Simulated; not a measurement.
DFT, PBE, plane waves, the program's default PAW files: ZrBrN, long cell, atoms displaced (from the phase in space group 59, mp-570157) (N6Br6Zr6), 18 atoms. Basis and mesh were picked for this test and aren't claimed converged.

```
Item                                                       Value
------------------------------  --------------------------------
cell                            3.62, 4.12, 27.07 Å; 90, 90, 90°
distance to the nearest atom                      2.06 to 2.82 Å
task                                                single point
k mesh                                                     4×4×1
hamiltonian.xc                                               pbe
kind of files                                                paw
scf.occupations.method                               fermi_dirac
scf.occupations.width                                    0.05 eV
scf.initial_density.chi_scale                                0.1
output.forces                                               true
binding of workers (--pin)                                   off
k-point pools (--kpoint-pools)                                 1
memory maximum (--max-ram)                                  8GiB
accuracy                                        medium (default)
basis.precision                                   auto (default)
basis.xc_grid                                        2 (default)
scf.eigensolver.kind                              auto (default)
scf.convergence.dr2_threshold              4.03592e-07 (default)
scf.lower_state_search                           light (default)
k-points after symmetry                                       10
bands at the start                                            90
electrons                                                    144
plane waves at Γ                                            7799
cutoff (eV)                                                  420
FFT grid                                               25×30×192
symmetry operations                                            1
```

One run each.

All on 4 threads. Base settings, kept where nothing else is said: scf.mixing.algorithm = auto (default), scf.mixing.preconditioner = auto (default), scf.algorithm = auto (default) (scf.mixing.beta, scf.mixing.ndim, scf.mixing.q_tf not set). The settings tried:…
- scf.algorithm = direct_min
- scf.mixing.preconditioner = local_kerker
- scf.mixing.algorithm = anderson, scf.mixing.ndim = 1
- scf.mixing.algorithm = broyden
- scf.mixing.algorithm = broyden, scf.mixing.preconditioner = kerker
- scf.mixing.preconditioner = none
- scf.mixing.algorithm = anderson, scf.mixing.ndim = 16
- scf.mixing.algorithm = broyden, scf.mixing.beta = 0.1
- scf.mixing.algorithm = broyden, scf.mixing.preconditioner = kerker, scf.mixing.q_tf = 1.5 1/Å
- the base settings
- scf.mixing.algorithm = anderson
- scf.mixing.algorithm = broyden, scf.mixing.preconditioner = kerker, scf.mixing.q_tf = 0.5 1/Å
- scf.mixing.preconditioner = kerker_dos
- scf.mixing.ndim = 16
- scf.mixing.algorithm = broyden, scf.mixing.preconditioner = none
- scf.mixing.algorithm = broyden, scf.mixing.beta = 0.7
- scf.mixing.algorithm = broyden, scf.mixing.beta = 1
- scf.mixing.preconditioner = ldos
- scf.mixing.ndim = 4
- scf.mixing.algorithm = anderson, scf.mixing.ndim = 4
- scf.mixing.algorithm = msr1
- scf.mixing.preconditioner = resta
- scf.mixing.preconditioner = kerker
- scf.mixing.algorithm = broyden, scf.mixing.beta = 0.3

Predict which of these converge in the fewest SCF iterations (all cycles of the run, searches included).

Fewest SCF iterations (all cycles of the run, searches included), with those close behind: scf.algorithm = direct_min (11); scf.mixing.preconditioner = local_kerker (12). Most among those that reach the base run's result: scf.mixing.algorithm = anderson, scf.mixing.ndim = 4 (66). No count from: scf.mixing.algorithm = anderson, scf.mixing.ndim = 1 (unfinished when stopped at the time that we allowed, after 39 SCF iterations (all cycles of the run, searches included)). All the others converged.

```
setting                                                                                        SCF iterations (all cycles of the run, searches included)  applications of H to a band        end
---------------------------------------------------------------------------------------------  ---------------------------------------------------------  ---------------------------  ---------
scf.algorithm = direct_min                                                                                                                            11                       127975  converged
scf.mixing.preconditioner = local_kerker                                                                                                              12                        24231  converged
scf.mixing.algorithm = broyden, scf.mixing.beta = 0.3                                                                                                 15                        26058  converged
scf.mixing.preconditioner = kerker_dos                                                                                                                16                        32653  converged
scf.mixing.algorithm = broyden, scf.mixing.preconditioner = kerker, scf.mixing.q_tf = 0.5 1/Å                                                         16                        45747  converged
the base settings                                                                                                                                     17                        50466  converged
scf.mixing.algorithm = msr1                                                                                                                           17                        50466  converged
scf.mixing.preconditioner = ldos                                                                                                                      17                        50466  converged
scf.mixing.ndim = 4                                                                                                                                   18                        51653  converged
scf.mixing.ndim = 16                                                                                                                                  18                        50537  converged
scf.mixing.preconditioner = none                                                                                                                      19                        83454  converged
scf.mixing.preconditioner = resta                                                                                                                     19                        83454  converged
scf.mixing.algorithm = broyden, scf.mixing.preconditioner = kerker, scf.mixing.q_tf = 1.5 1/Å                                                         19                        28430  converged
scf.mixing.algorithm = broyden, scf.mixing.beta = 0.1                                                                                                 20                        34320  converged
scf.mixing.algorithm = broyden, scf.mixing.preconditioner = none                                                                                      21                       110777  converged
scf.mixing.algorithm = broyden, scf.mixing.beta = 0.7                                                                                                 22                        54985  converged
scf.mixing.preconditioner = kerker                                                                                                                    23                        34595  converged
scf.mixing.algorithm = broyden, scf.mixing.preconditioner = kerker                                                                                    23                        32803  converged
scf.mixing.algorithm = broyden                                                                                                                        25                        76562  converged
scf.mixing.algorithm = broyden, scf.mixing.beta = 1                                                                                                   25                        76562  converged
scf.mixing.algorithm = anderson, scf.mixing.ndim = 16                                                                                                 25                        66688  converged
scf.mixing.algorithm = anderson                                                                                                                       27                        79176  converged
scf.mixing.algorithm = anderson, scf.mixing.ndim = 4                                                                                                  66                       203292  converged
```

An iteration's cost differs between solvers, so these counts don't give the time.

Keys are those of the program.
